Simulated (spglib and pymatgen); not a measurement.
TbSF structure problem

An unreduced description of a crystal follows.

```xyz
6
Lattice="7.7018 1.0961 0.6100 5.4331 1.2604 5.4575 -1.6796 -2.5337 2.2572" Properties=species:S:1:pos:R:3 pbc="T T T"
F      2.5947    -1.6921     4.5488
F      9.1622    -0.5139     7.5826
S      9.0041     1.1799     3.0151
S      4.4324    -0.8521     6.8591
Tb     4.8018    -0.7517     4.0712
Tb     8.6347     1.0794     5.8030
```

Q: Determine the space group and list the independent atoms.

A: Tetragonal, point group 4/mmm, Pearson symbol tP6; the primitive cell holds 6 atoms. Sites, in one of the equivalent choices of origin:

Space group P4/nmm, origin choice 1 (No. 129); a = b = 3.7863 Å, c = 6.8232 Å, α = β = γ = 90.00°

| atom | site | symmetry | x | y | z |
|---|---|---|---|---|---|
| Tb | 2c | 4mm | 0.5000 | 0.0000 | 0.2270 |
| S | 2c | 4mm | 0.0000 | 0.5000 | 0.3541 |
| F | 2a | -4m2 | 0.0000 | 0.0000 | 0.0000 |

Coordinates from mp-10930 of the Materials Project (computed, not measured). Worked out with spglib and pymatgen to 0.01 Å.
